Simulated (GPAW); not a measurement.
A self-consistent single point of MgBr2 (P-3m1, 3 atoms in the cell) with GPAW.

Level of theory: LDA (Perdew-Wang 92), GPAW PAW datasets LDA (gpaw-data 1.0.1) (plane waves; GPAW 25.7.0).

The change in words: lattice scaled by 0.98. Reference geometry:
```yaml
crystal:
  lattice:
    - [3.76142, 0.00000, 0.00000]
    - [-1.88071, 3.25748, 0.00000]
    - [0.00000, 0.00000, 6.24251]
  atoms:
    - { symbol: Mg, position: [0.00000, 0.00000, 0.00000] }
    - { symbol: Br, position: [0.33333, 0.66667, 0.23348] }
    - { symbol: Br, position: [0.66667, 0.33333, 0.76652] }
```

Reference input (self-consistent single point, DFT LDA (Perdew-Wang 92), plane waves, GPAW PAW datasets LDA (gpaw-data 1.0.1)): mode = pw; ecut = 850 eV; xc = LDA; kpts = 10 10 6; mesh shift (steps) = 0 0 0; occupations.name = fixed-uniform; nbands = -8; convergence.bands = -6; symmetry.symmorphic = false; symmetry.tolerance = 0.0005; maxiter = 120. This run's input differs from it in these lines:

```diff
@@ -5,8 +5,8 @@
 atoms = Atoms(['Mg', 'Br', 'Br'],
-              cell=[[3.761419, 0.000000, 0.000000],
-                    [-1.880709, 3.257484, 0.000000],
-                    [0.000000, 0.000000, 6.242512]],
+              cell=[[3.686191, 0.000000, 0.000000],
+                    [-1.843095, 3.192334, 0.000000],
+                    [0.000000, 0.000000, 6.117662]],
               positions=[[0.000000, 0.000000, 0.000000],
-                         [-0.000002, 2.171657, 1.457502],
-                         [1.880712, 1.085827, 4.785010]],
+                         [-0.000002, 2.128224, 1.428352],
+                         [1.843098, 1.064110, 4.689310]],
               pbc=True)
```

Output (repeated stretches shortened):

```
     iter     time        total  log10-change:
                         energy   eigst   dens
iter:   1 --:--:--   -10.776678   +0.40
iter:   2 --:--:--   -10.766436   -0.57  -1.34
iter:   3 --:--:--   -10.640832   -1.55  -1.37
iter:   4 --:--:--   -10.641543   -2.42  -1.75
iter:   5 --:--:--   -10.644004c  -2.91  -1.84
iter:   6 --:--:--   -10.639906c  -3.54  -2.26
iter:   7 --:--:--   -10.638250c  -3.90  -2.50
iter:   8 --:--:--   -10.638164c  -5.21  -3.05
iter:   9 --:--:--   -10.638140c  -5.37  -3.23
iter:  10 --:--:--   -10.638121c  -6.14  -3.42
iter:  11 --:--:--   -10.638121c  -7.09  -4.09c
iter:  12 --:--:--   -10.638121c  -8.02c -4.22c
Converged after 12 iterations.

Dipole moment: (-0.000000, 0.000000, -0.000000) |e|*Ang

Energy contributions relative to reference atoms: (reference = -147052.318793)

Kinetic:        +21.487089
Potential:      -18.449403
External:        +0.000000
XC:             -13.562232
Entropy (-ST):   +0.000000
Local:           -0.113574
SIC:             +0.000000
--------------------------
Free energy:    -10.638121
Extrapolated:   -10.638121

Showing only first 2 kpts
 Kpt  Band  Eigenvalues  Occupancy
  0    10      1.70787    2.00000
  0    11      1.85521    2.00000
  0    12      6.46924    0.00000
  0    13      7.67573    0.00000

  1    10      1.68917    2.00000
  1    11      1.68919    2.00000
  1    12      6.79717    0.00000
  1    13      7.71262    0.00000

Fermi level: 4.16222

Gap: 4.614 eV
Transition (v -> c):
   [... lines left out ...]
No difference between direct/indirect transitions
Energy (eV): -10.638121

Forces in eV/Ang:
  0 Mg    0.00000   -0.00000    0.00000
  1 Br    0.00000    0.00000    0.69223
  2 Br    0.00000    0.00000   -0.69223

Stress tensor:
    -0.024881     0.000000     0.000000
     0.000000    -0.024881    -0.000000
     0.000000    -0.000000    -0.025496
Stress (GPa, Voigt): [-3.9864 -3.9864 -4.0848 -0.      0.      0.    ]
```

The run converged in 12 iterations. GPAW prints stress with tension positive. Against the reference run the free energy rises by 22.0 meV/atom, the pressure goes from 0.84 to 4.02 GPa, the largest force goes from 0.275 to 0.692 eV/Å and the gap on the mesh goes from 4.332 to 4.614 eV.

The starting cell comes from a database of computed structures (which also holds hypothetical and non-ambient phases and stackings), without a prior relaxation at this level. Its lattice was rescaled by a random factor within 2.5 % of one. For this run, on top of that: lattice scaled by 0.98. With a pressure of about 4 GPa the cell is away from its equilibrium volume at this level.

Cost on one core of a shared machine: roughly 60 s.
